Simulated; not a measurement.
Output of an unnamed-code run (abridged):

```
WARN dft: RAYON_NUM_THREADS=1 ignored (pool sized by the plan → 1); use --threads N
Pseudopotentials: kind: paw
Pseudopotential: Al, paw, valence charge 3
Pseudopotential: B, paw, valence charge 3
Crystal: 9 atoms, lattice volume = 204.151 Å³
Basis set: ecut = 420 eV, 3985 PW (Γ), exchange–correlation on 48×48×288 points (8 copies of the dense FFT grid, shifted against one another)
Bands: 23, of which v1, the nominal top of the filled ones, is band 14 counted from 1 (13 counted from 0)
Symmetry: 8 space group operations
Space group: Pmmm (ITA 47), of the structure as read, at distance tolerance 5.9e-5 Å
k-points: 30 of 90
PAW frozen core: Al, regenerated for the run's functional, and the local potential with it
PAW frozen core: B, regenerated for the run's functional, and the local potential with it
Initial density: superposition of atomic densities (neutral atoms: chi_scale 0, normalization atom)
Initial wavefunctions: pseudopotential atomic-orbital guess
Eigensolver: davidson
Functional: x = pbesol(κ = 0.804, μ = 0.12345679012345678), c = pbesol(β = 0.046)
SCF iter   1: F=—  HF=-2489.209164 eV  |F-HF|=—  |Δ(HF+E_count)|=         —  Δρ=5.29e-2  dr2=1.55e1  ethr=3.10e-3  ⟨swp⟩=8.7  Hψ=4935  notcnv=0  defer=4
all-band conjugate gradients solve this SCF's bands
preconditioner: auto → LDOS
SCF iter   2: F=—  HF=-2486.405123 eV  |F-HF|=—  |Δ(HF+E_count)|=    2.80e0  Δρ=3.33e-2  dr2=9.07e0  ethr=3.10e-3  ⟨swp⟩=4.9  Hψ=2205  notcnv=0  defer=99
SCF iter   3: F=—  HF=-2484.867159 eV  |F-HF|=—  |Δ(HF+E_count)|=    1.54e0  Δρ=3.33e-3  dr2=2.22e-2  ethr=3.10e-3  ⟨swp⟩=4.0  Hψ=1876  notcnv=0  defer=95
SCF iter   4: F=—  HF=-2484.862395 eV  |F-HF|=—  |Δ(HF+E_count)|=   4.76e-3  Δρ=6.61e-4  dr2=5.58e-3  ethr=8.24e-5  ⟨swp⟩=2.9  Hψ=1507  notcnv=0  defer=96
SCF iter   5: F=—  HF=-2484.862085 eV  |F-HF|=—  |Δ(HF+E_count)|=   3.10e-4  Δρ=2.62e-4  dr2=2.25e-4  ethr=2.07e-5  ⟨swp⟩=2.4  Hψ=941  notcnv=0  defer=96
SCF iter   6: F=—  HF=-2484.862067 eV  |F-HF|=—  |Δ(HF+E_count)|=   1.82e-5  Δρ=7.22e-5  dr2=2.68e-5  ethr=8.34e-7  ⟨swp⟩=2.9  Hψ=1273  notcnv=0  defer=96
SCF iter   7: F=—  HF=-2484.862073 eV  |F-HF|=—  |Δ(HF+E_count)|=   6.38e-6  Δρ=1.49e-5  dr2=1.61e-6  ethr=9.94e-8  ⟨swp⟩=2.7  Hψ=994  notcnv=0  defer=96
SCF iter   8: F=-2484.862074 eV  HF=-2484.862073 eV  |F-HF|=1.36e-7  |Δ(HF+E_count)|=   1.82e-7  Δρ=3.95e-6  dr2=6.60e-8  ethr=3.70e-10  ⟨swp⟩=16.2  Hψ=5703  notcnv=0
SCF 1 converged in 8 iterations: F = -2484.862074 eV  dr2 = 6.60e-8
SCF converged after 8 iterations
Free energy (F): -2484.862074 eV
Harris-Foulkes:  -2484.862073 eV  (|F-HF|=1.36e-7)
Internal energy: -2484.852810 eV  (E = F + TS)
E sigma→0 (E₀):  -2484.857442 eV
Entropy (-TS):   -0.009263 eV (-1.029 meV/atom)
Fermi energy:    0.561953 eV
--- Per-component energies (eV) ---
  E_band       = -142.873536
  E_kinetic    = 360.979850
  E_local      = -9141.439357  (includes V_loc(G=0)·N_el)
  E_nonlocal   = 76.987821
  E_hartree    = 4451.440091
  E_xc         = -306.441514
  E_vxc        = -317.357890  (∫ρ·V_xc dr)
  E_paw        = -1819.340160  (= ΣΔE_a)
  E_vpaw       = -24.901829  (= ΣTr[D̂ρ^β])
  E_aug_tail   = 0.000025  (compensation charges beyond the density's cutoff)
  E_ewald      = 3892.814750
  E_core_change = 0.145683  (= ΣΔE_core)
  E_smearing   = -0.009263  (= −TS)
  E_closure    = 0.000000  (closes the sum)
  Σ components = -2484.862074   (vs F -2484.862074, Δ=0.00e0)
--- Forces (eV/Å), atoms counted from 1 ---
  atom   1  Al     0.00000000     0.00000000    -1.78052734
  atom   2  B      0.00000000     0.00000000     1.19414693
  atom   3  B      0.00000000     0.00000000    -0.20911343
  atom   4  Al     0.00000000     0.00000000     0.00000000
  atom   5  B      0.00000000     0.00000000     0.40347706
  atom   6  B      0.00000000     0.00000000    -0.40347706
  atom   7  Al     0.00000000     0.00000000     1.78052734
  atom   8  B      0.00000000     0.00000000     0.20911343
  atom   9  B      0.00000000     0.00000000    -1.19414693
  max |Σ_I F_I| component: 1.97e-31 eV/Å
--- Stress (GPa, compression-positive) ---
       -5.928457       0.000000       0.000000
        0.000000      -4.773885       0.000000
        0.000000       0.000000       0.788345
  P = ⅓ Tr σ = -3.3047 GPa (-33.047 kbar)
  The stress holds the Pulay correction. Without it, at fixed plane waves, as pw.x and ABINIT print it: P = -3.3531 GPa
--- Band table (eV; the first three rows and the last of 30) ---
  k-point 0: bands = ["-14.4964", "-12.9492", "-10.6293", "-7.9642", "-4.8824", "-3.8292", "-3.3726", "-2.3615", "-2.0064", "-1.9503", "-0.6290", "0.7187", "0.7294", "2.2126", "2.2174", "2.4897", "2.6078", "3.3815", "3.7955", "4.6707", "5.6988", [...]
  k-point 1: bands = ["-14.3534", "-12.8097", "-10.4947", "-7.8355", "-4.9348", "-4.7665", "-3.4624", "-3.3005", "-1.9340", "-1.8096", "-0.7557", "-0.1901", "1.2859", "2.0496", "2.5792", "2.8500", "3.4046", "3.4665", "4.0321", "4.6106", "5.7802", [...]
  k-point 2: bands = ["-13.9331", "-12.4010", "-10.1058", "-7.4602", "-6.7985", "-5.2845", "-4.4628", "-3.1068", "-2.3264", "-1.7397", "-1.6346", "-0.2399", "-0.1823", "2.7458", "2.8257", "3.4519", "3.6988", "4.1521", "4.8044", "6.0002", "6.2041", [...]
  k-point 29: bands = ["-9.4574", "-9.3997", "-8.1772", "-7.8781", "-6.3394", "-6.3216", "-5.7767", "-5.3909", "-5.1651", "-4.5167", "-3.4119", "-1.6202", "-1.5552", "-0.7964", "-0.2293", "0.4909", "0.8717", "1.2692", "2.0806", "4.1899", "5.3037", [...]
```

The structure:

```
CELL_PARAMETERS angstrom
      3.00097     0.00000     0.00000
      0.00000     3.25022     0.00000
      0.00000     0.00000    20.93038
ATOMIC_POSITIONS crystal
  Al 0.25000 0.00000 0.37583
  B  0.75000 0.50000 0.33444
  B  0.75000 0.50000 0.41722
  Al 0.75000 0.00000 0.50000
  B  0.25000 0.50000 0.45861
  B  0.25000 0.50000 0.54139
  Al 0.25000 0.00000 0.62417
  B  0.75000 0.50000 0.58278
  B  0.75000 0.50000 0.66556
```

Task: What input produced this log?

Result: Other spellings and defaults could give the same log, and not every line can be read from it. The input that was run (DFT, PBEsol, plane waves, PAW files made with PBE):

Input for the unnamed code:
```yaml
# AlB2
crystal:
  lattice:
    - [3.00097000, 0.00000000, 0.00000000]
    - [0.00000000, 3.25022000, 0.00000000]
    - [0.00000000, 0.00000000, 20.93038200]
  atoms:
    - { symbol: Al, position: [0.25000000, 0.00000000, 0.37583100] }
    - { symbol: B, position: [0.75000000, 0.50000000, 0.33444200] }
    - { symbol: B, position: [0.75000000, 0.50000000, 0.41722100] }
    - { symbol: Al, position: [0.75000000, 0.00000000, 0.50000000] }
    - { symbol: B, position: [0.25000000, 0.50000000, 0.45861100] }
    - { symbol: B, position: [0.25000000, 0.50000000, 0.54138900] }
    - { symbol: Al, position: [0.25000000, 0.00000000, 0.62416900] }
    - { symbol: B, position: [0.75000000, 0.50000000, 0.58277900] }
    - { symbol: B, position: [0.75000000, 0.50000000, 0.66555800] }
basis:
  ecutwfc: 420.0
kpoints:
  mp_grid: { grid: [10, 9, 1] }
hamiltonian:
  xc: pbesol
  pseudopotentials: { paw: { folder: ./paw }, kind: paw }
scf:
  occupations: { method: gaussian, width: 0.1 }
output:
  forces: true
  eigenvalues: true
  stress: true
```

The starting cell has typed, rounded lattice constants, without a prior relaxation at this level. The slab is cut from that crystal, and its faces are unrelaxed. Its lattice was rescaled by up to half a per cent. Spin polarisation is off, though cut faces can carry moments; the slab shows no gap. Forces in this geometry exceed 1 eV/Å.

The unnamed code is an electronic-structure program.
